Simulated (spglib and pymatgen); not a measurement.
# CaMg2Ni9: one structure

The cell below is in an arbitrary setting: basis, origin, orientation and order of atoms are not standard.

```
CaMg2Ni9
1.0
    4.85206     0.00000     0.00000
    2.42603     1.40067     7.85138
   -2.42603    -1.40067    15.70275
Ca Mg Ni
1 2 9
Direct
  0.25955   0.72599   0.82900
  0.25955   0.58268   0.68569
  0.25955   0.86930   0.97231
  0.25955   0.22599   0.32900
  0.25955   0.39254   0.49556
  0.25955   0.64400   0.24303
  0.76353   0.63604   0.74701
  0.75557   0.81594   0.91099
  0.75557   0.64400   0.24303
  0.25955   0.80798   0.41497
  0.25955   0.05943   0.16244
  0.76353   0.80798   0.41497
```

Problem. Find the space group, the conventional cell and the occupied Wyckoff positions.

Solution. Trigonal, point group -3m, Pearson symbol hR12; the primitive cell holds 12 atoms. Sites, in one of the equivalent choices of origin:

Space group R-3m, hexagonal axes (No. 166); a = 4.8521 Å, b = 4.8521 Å, c = 23.5541 Å, α = 90.00°, β = 90.00°, γ = 120.00°

| atom | site | symmetry | x | y | z |
|---|---|---|---|---|---|
| Ca | 3a | -3m | 0.0000 | 0.0000 | 0.0000 |
| Mg | 6c | 3m | 0.0000 | 0.0000 | 0.1433 |
| Ni | 18h | .m | 0.5013 | 0.0027 | 0.0846 |
| Ni | 3b | -3m | 0.0000 | 0.0000 | 0.5000 |
| Ni | 6c | 3m | 0.0000 | 0.0000 | 0.3334 |

Structure: Materials Project mp-12695, relaxed with DFT. (spglib and pymatgen; tolerance 0.01 Å.)
